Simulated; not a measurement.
# Changing one interface of Al/AlN/Al

The clean Al/AlN/Al junction against two with a changed interface. Both electrodes are Al fcc(001); the barrier is AlN rock salt(001) (non-polar). In the first transport cell, after relaxation, the nearest pair of electrode and barrier is Al–N at 2.22 Å, along the normal, at the lower face and Al–N at 2.22 Å, along the normal, at the upper one. Added layers are forced onto the same net, whatever their own spacing. All share a net of side 2.878 Å, which strains the lower electrode by +0.8 % and the barrier by +0.0 %, against typed lattice constants near PBE's. The first steps treat the bulk electrodes alone.

Main program and level: unnamed code; PBE DFT, plane waves, PAW files, in the first sound run; inputs show where later runs differ.

### 1. Starting point

The structure is tetragonal, space group I4/mmm (No. 139). Conventional cell: a = 2.878 Å, b = 2.878 Å, c = 4.019 Å, α = 90.00°, β = 90.00°, γ = 90.00°. Al has 12 Al at 2.86 to 2.88 Å nearest.

Coordinates:

```cif
data_structure
_symmetry_space_group_name_H-M 'I4/mmm'
_symmetry_Int_Tables_number 139
_cell_length_a 2.8780
_cell_length_b 2.8780
_cell_length_c 4.0189
_cell_angle_alpha 90.000
_cell_angle_beta 90.000
_cell_angle_gamma 90.000
_cell_volume 33.29
loop_
_atom_site_label
_atom_site_type_symbol
_atom_site_symmetry_multiplicity
_atom_site_Wyckoff_symbol
_atom_site_fract_x
_atom_site_fract_y
_atom_site_fract_z
_atom_site_occupancy
Al1 Al 2 a 0.00000 0.00000 0.00000 1
```

### 2. Layer spacing of the electrode

The electrode is held to the junction's net and relaxed along the normal; its spacing is used for the ideal lead layers.

File input.yaml:

```yaml
crystal:
  lattice:
    - [2.878, 0.0, 0.0]
    - [0.0, 2.878, 0.0]
    - [0.0, 0.0, 4.0189253572]
  atoms:
    - { symbol: Al, position: [0.0, 0.0, 0.0] }
    - { symbol: Al, position: [0.5, 0.5, 0.5] }
kpoints:
  mp_grid: { grid: [12, 12, 8] }
scf:
  occupations: { method: fermi_dirac, width: 0.1 }
  max_iter: 150
hamiltonian:
  xc: pbe
relax:
  f_tol: 0.01
  max_steps: 40
  cell: { fix: [a, b, angles] }
```

Started as:

```console
$ dft run input.yaml --threads 4 --pin off --max-ram 10240MiB --backend cpu --events-out ev --progress --plain --runs-dir out
```

Numbers of over 12 decimals in the logs are rounded to 6 here.

Output:

```text
Engine: dft, aarch64-unknown-linux-gnu
Pseudopotentials: kind: paw
Pseudopotential: Al, paw, valence charge 3, recommended cutoff 420 eV (normal), Al.paw
Functional definition: PBE
  parameter kappa = 0.804
  parameter beta = 0.066725
  exchange = pbe_x(kappa = kappa, mu = beta*pi^2/3)
  correlation = pbe_c(beta = beta)
Crystal: 2 atoms, lattice volume = 33.288 Å³
Basis set: ecut = 420 eV, 657 PW (Γ), exchange–correlation on 40×40×54 points (8 copies of the dense FFT grid, shifted against one another)
Bands: 7, of which v1, the nominal top of the filled ones, is band 3 counted from 1 (2 counted from 0)
Symmetry: 32 space group operations
Space group: I4/mmm (ITA 139), of the structure as read, at distance tolerance 3.2e-5 Å
k-points: 140 of 1152
Non-local potential: Al, projectors of the file, l = 0: 2, l = 1: 2, l = 2: 1
PAW form: soft (Blöchl's): semilocal exchange-correlation on the pseudo side does not see the compensation charge
PAW one-centre angular grid: Al, 110 points (default); XC on 64 Gauss nodes
Initial density: superposition of atomic densities (neutral atoms: chi_scale 0, normalization atom), corrected by the library's trained network
Initial wavefunctions: pseudopotential atomic-orbital guess
Functional: x = pbe(κ = 0.804, μ = 0.219515), c = pbe(β = 0.066725)
SCF iter   1: F=—  HF=-1075.018783 eV  |F-HF|=—  |Δ(HF+E_count)|=         —  Δρ=4.79e-4  dr2=2.84e-5  ethr=1.77e-3  ⟨swp⟩=5.1  Hψ=7872  notcnv=0
preconditioner: auto → none  [metal: Δε(μ)=0.081 eV  Ē_g=8.954 eV  σ=0.100 eV  W_gap=0.20  n_scr=2 (ndim 8)  ℏωp=15.8 eV  f_vac=0.000  D(μ)=0.93/eV (n_scr^D=6)  sad-step TF]
SCF iter   2: F=—  HF=-1075.018987 eV  |F-HF|=—  |Δ(HF+E_count)|=   2.03e-4  Δρ=2.71e-4  dr2=1.00e-5  ethr=4.73e-7  ⟨swp⟩=1.8  Hψ=2294  notcnv=0
SCF iter   3: F=—  HF=-1075.019004 eV  |F-HF|=—  |Δ(HF+E_count)|=   1.77e-5  Δρ=2.04e-5  dr2=1.13e-7  ethr=1.67e-7  ⟨swp⟩=1.9  Hψ=1341  notcnv=0
iter 4 did not close the SCF: its close was put off for the readings that it lacked (scf_convergence_deferred on its scf_iter line)
SCF iter   4: F=-1075.019004 eV  HF=-1075.019004 eV  |F-HF|=1.22e-9  |Δ(HF+E_count)|=   2.61e-8  Δρ=3.41e-6  dr2=2.47e-9  ethr=1.88e-9  ⟨swp⟩=2.0  Hψ=1375  notcnv=0
iter 5 did not close the SCF: its close was put off for the readings that it lacked (scf_convergence_deferred on its scf_iter line)
SCF iter   5: F=-1075.019004 eV  HF=-1075.019004 eV  |F-HF|=4.32e-11  |Δ(HF+E_count)|=   1.38e-9  Δρ=4.42e-7  dr2=6.87e-11  ethr=4.12e-11  ⟨swp⟩=2.0  Hψ=1402  notcnv=0
SCF iter   6: F=-1075.019004 eV  HF=-1075.019004 eV  |F-HF|=9.09e-13  |Δ(HF+E_count)|=  3.77e-11  Δρ=7.83e-8  dr2=2.07e-12  ethr=1.14e-12  ⟨swp⟩=1.0  Hψ=2764  notcnv=0
SCF 1 converged in 6 iterations: F = -1075.019004 eV  dr2 = 2.07e-12
  greatest PAW one-centre occupation: 0.448 electrons in one spin orbital (limit 2), on the Al atom at site 1 (counted from 0), in its partial waves of l = 0
relax step   1: F+E_penalty+E_count = -1075.01900420 eV  Δ(F+E_penalty+E_count) = +0.000e0 eV  max|allowed force component| = 1.171e-31 eV/Å  Δτ_max = 0.0000 Å  P = -0.508 GPa  Ω = 33.288 Å³  fix = [a, b, alpha, beta, gamma]  reactions: a -0.003, b -0.003 GPa  (6 SCF iters, dr2 threshold 1.00e-7 eV, accepted)
Crystal: 2 atoms, lattice volume = 32.887 Å³
Basis set: ecut = 420 eV, 641 PW (Γ), exchange–correlation on 40×40×54 points (8 copies of the dense FFT grid, shifted against one another)
Initial density: handed on by an earlier stage of this run
Initial wavefunctions: those handed on with the density
iter 1 solved again at ethr=4.92e-7 eV; its pass at ethr=3.10e-3 eV (dr2=2.95e-5 eV) is discarded
SCF iter   1: F=—  HF=-1075.020769 eV  |F-HF|=—  |Δ(HF+E_count)|=         —  Δρ=3.30e-4  dr2=3.48e-5  ethr=4.92e-7  ⟨swp⟩=2.0  Hψ=9151  notcnv=0
preconditioner: auto → none  [metal: Δε(μ)=0.053 eV  Ē_g=9.030 eV  σ=0.100 eV  W_gap=0.13  n_scr=2 (ndim 8)  ℏωp=15.9 eV  f_vac=0.000  D(μ)=0.86/eV (n_scr^D=2)]
SCF iter   2: F=—  HF=-1075.020841 eV  |F-HF|=—  |Δ(HF+E_count)|=   7.17e-5  Δρ=1.63e-4  dr2=8.37e-6  ethr=4.92e-7  ⟨swp⟩=1.0  Hψ=980  notcnv=0
SCF iter   3: F=-1075.020831 eV  HF=-1075.020831 eV  |F-HF|=1.38e-9  |Δ(HF+E_count)|=   9.53e-6  Δρ=3.02e-6  dr2=1.72e-9  ethr=3.33e-9  ⟨swp⟩=3.0  Hψ=3246  notcnv=0
SCF 2 converged in 3 iterations: F = -1075.020831 eV  dr2 = 1.72e-9
relax step   2: F+E_penalty+E_count = -1075.02083142 eV  Δ(F+E_penalty+E_count) = -1.827e-3 eV  max|allowed force component| = 1.387e-32 eV/Å  Δτ_max = 0.0000 Å  P = +0.429 GPa  Ω = 32.887 Å³  energy of the carried Pulay correction = +1.792e-4 eV  fix = [a, b, alpha, beta, gamma]  reactions: a +0.528, b +0.528 GPa  (3 SCF iters, dr2 threshold 2.00e-7 eV, accepted)
Crystal: 2 atoms, lattice volume = 32.940 Å³
iter 1 solved again at ethr=1.04e-8 eV; its pass at ethr=3.10e-3 eV (dr2=6.27e-7 eV) is discarded
SCF iter   1: F=—  HF=-1075.020742 eV  |F-HF|=—  |Δ(HF+E_count)|=         —  Δρ=4.70e-5  dr2=7.28e-7  ethr=1.04e-8  ⟨swp⟩=2.0  Hψ=8727  notcnv=0
preconditioner: auto → none  [metal: Δε(μ)=0.011 eV  Ē_g=9.019 eV  σ=0.100 eV  W_gap=0.03  n_scr=2 (ndim 8)  ℏωp=15.8 eV  f_vac=0.000  D(μ)=0.87/eV (n_scr^D=2)]
SCF iter   2: F=—  HF=-1075.020844 eV  |F-HF|=—  |Δ(HF+E_count)|=   1.02e-4  Δρ=2.21e-5  dr2=1.57e-7  ethr=1.04e-8  ⟨swp⟩=2.0  Hψ=1391  notcnv=0
SCF iter   3: F=-1075.020844 eV  HF=-1075.020844 eV  |F-HF|=7.12e-11  |Δ(HF+E_count)|=   1.81e-7  Δρ=1.01e-6  dr2=2.00e-10  ethr=2.21e-9  ⟨swp⟩=3.1  Hψ=2288  notcnv=0
SCF 3 converged in 3 iterations: F = -1075.020844 eV  dr2 = 2.00e-10
relax step   3: F+E_penalty+E_count = -1075.02084412 eV  Δ(F+E_penalty+E_count) = -1.270e-5 eV  max|allowed force component| = 1.233e-32 eV/Å  Δτ_max = 0.0000 Å  P = +0.303 GPa  Ω = 32.940 Å³  energy of the carried Pulay correction = +1.555e-4 eV  fix = [a, b, alpha, beta, gamma]  reactions: a +0.459, b +0.459 GPa  (3 SCF iters, dr2 threshold 1.33e-7 eV, accepted)
Initial wavefunctions: pseudopotential atomic-orbital guess (no wavefunctions were taken with the density)
iter 1 solved again at ethr=2.68e-9 eV; its pass at ethr=3.10e-3 eV (dr2=1.61e-7 eV) is discarded
SCF iter   1: F=—  HF=-1075.020599 eV  |F-HF|=—  |Δ(HF+E_count)|=         —  Δρ=1.10e-5  dr2=4.39e-9  ethr=2.68e-9  ⟨swp⟩=3.0  Hψ=10879  notcnv=0
SCF iter   2: F=—  HF=-1075.020701 eV  |F-HF|=—  |Δ(HF+E_count)|=   1.03e-4  Δρ=5.41e-6  dr2=9.35e-10  ethr=7.32e-11  ⟨swp⟩=2.0  Hψ=1458  notcnv=0
SCF iter   3: F=—  HF=-1075.020701 eV  |F-HF|=—  |Δ(HF+E_count)|=   1.05e-8  Δρ=1.19e-6  dr2=5.52e-11  ethr=1.56e-11  ⟨swp⟩=2.1  Hψ=1404  notcnv=0
SCF iter   4: F=-1075.020701 eV  HF=-1075.020701 eV  |F-HF|=1.59e-12  |Δ(HF+E_count)|=  5.29e-10  Δρ=1.85e-7  dr2=7.13e-12  ethr=1.00e-12  ⟨swp⟩=4.7  Hψ=2975  notcnv=0
SCF 4 converged in 4 iterations: F = -1075.020701 eV  dr2 = 7.13e-12
relax step   4: F+E_penalty+E_count = -1075.02070149 eV  Δ(F+E_penalty+E_count) = +1.426e-4 eV  max|allowed force component| = 7.704e-33 eV/Å  Δτ_max = 0.0000 Å  P = +0.296 GPa  Ω = 32.940 Å³  fix = [a, b, alpha, beta, gamma]  reactions: a +0.456, b +0.456 GPa  stress off target by 2.23e-2 GPa on what of the cell is left free  SCF on the basis re-selected at this cell (its energy is not comparable with the rows above)  (4 SCF iters)
basis re-selected at this cell: Δ(F+E_penalty+E_count) = +1.426e-4 eV, ΔP = -0.007 GPa vs the last step (what re-selecting the basis moved, of the pressure what is left beyond the Pulay correction that the steps carried, after the strain that the cell walked since its last selection, with what the two solves' SCF thresholds leave and, on support functions, any second-order correction that the steps lacked; it is no m [...]
SCF converged after 4 iterations
Free energy (F): -1075.020701 eV
Harris-Foulkes:  -1075.020701 eV  (|F-HF|=1.59e-12)
Internal energy: -1074.992720 eV  (E = F + TS)
E sigma→0 (E₀):  -1075.006711 eV
Entropy (-TS):   -0.027982 eV (-13.991 meV/atom)
Fermi energy:    7.963758 eV
--- Per-component energies (eV) ---
  E_band       = 21.229915
  E_kinetic    = 45.579779
  E_local      = 19.838449  (includes V_loc(G=0)·N_el)
  E_nonlocal   = 20.670262
  E_hartree    = 0.205655
  E_xc         = -79.488270
  E_vxc        = -57.943778  (∫ρ·V_xc dr)
  E_paw        = -934.679721  (= ΣΔE_a)
  E_vpaw       = -7.326101  (= ΣTr[D̂ρ^β])
  E_aug_tail   = -0.000004  (compensation charges beyond the density's cutoff)
  E_ewald      = -147.118869
  E_smearing   = -0.027982  (= −TS)
  E_closure    = 0.000000  (closes the sum)
  Σ components = -1075.020701   (vs F -1075.020701, Δ=0.00e0)
--- Forces (eV/Å), atoms counted from 1 ---
  atom   1  Al    -0.00000000    -0.00000000     0.00000000
  atom   2  Al    -0.00000000    -0.00000000     0.00000000
  max |Σ_I F_I| component: 1.54e-30 eV/Å
--- Stress (GPa, compression-positive) ---
        0.455547       0.000000       0.000000
        0.000000       0.455547       0.000000
        0.000000       0.000000      -0.022294
  P = ⅓ Tr σ = 0.2963 GPa (2.963 kbar)
--- Relaxed structure (3 steps of the walk, 3 accepted, 1 SCFs on fresh bases) ---
  F+E_penalty+E_count = -1075.02070149 eV   max|allowed force component| = 7.704e-33 eV/Å   (the final SCF, on the basis selected at the relaxed cell)
  cell:  # Å, volume = 32.9395 Å³
    - [2.878, 0.0, 0.0]
    - [0.0, 2.878, 0.0]
    - [0.0, 0.0, 3.976818]
  atoms:
    - { symbol: Al, position: [0.0, 0.0, 0.0] }
    - { symbol: Al, position: [0.5, 0.5, 0.500000] }
```

Elapsed: 1.8 s, on 4 threads of Arm Neoverse V1, shared host; peak memory 0.32 GiB.

The steps of the relaxation:

| step | energy less that of the first step (eV) | largest force component (eV/Å) | pressure (GPa) | volume (Å³) |
| --- | --- | --- | --- | --- |
| 1 | 0.0000 | 0.0000 | -0.51 | 33.29 |
| 2 | -0.0018 | 0.0000 | 0.43 | 32.89 |
| 3 | -0.0018 | 0.0000 | 0.30 | 32.94 |
| 4* | -0.0017 | 0.0000 | 0.30 | 32.94 |

Relaxation steps marked * repeat the geometry before them on a plane-wave basis chosen anew for their cell, so energy and pressure can jump there.

The run keeps the 32 symmetry operations that it works with, so distortions that break them were not tested.

| conventional cell, symmetrised | before | after | change |
| --- | --- | --- | --- |
| a (Å) | 2.878 | 2.878 | +0.0 % |
| b (Å) | 2.878 | 2.878 | +0.0 % |
| c (Å) | 4.019 | 3.977 | -1.0 % |
| volume (Å³/atom) | 16.64 | 16.47 | -1.0 % |

Final coordinates:

```xyz
2
Lattice="2.8780 0.0000 0.0000 0.0000 2.8780 0.0000 0.0000 0.0000 3.9768" Properties=species:S:1:pos:R:3 pbc="T T T"
Al    0.0000    0.0000    0.0000
Al    1.4390    1.4390    1.9884
```

Numbers from this step:

```yaml
free_energy: -1075.0207 eV
fermi_energy: 7.964 eV
pressure: 0.2963 GPa
```

The cell shrank by 1.0 % in volume.

(Continued in part 2 of 6.)

[Logs are printed without paths, hosts, clocks, repeated set-up lines and the standing remarks that a program may print on its own settings, such as how far it seeks lower states.]

[Hosts, paths, dates, database ids (printed as entryN), source tags and the programs' standing remarks are cut or masked in the printed files.]
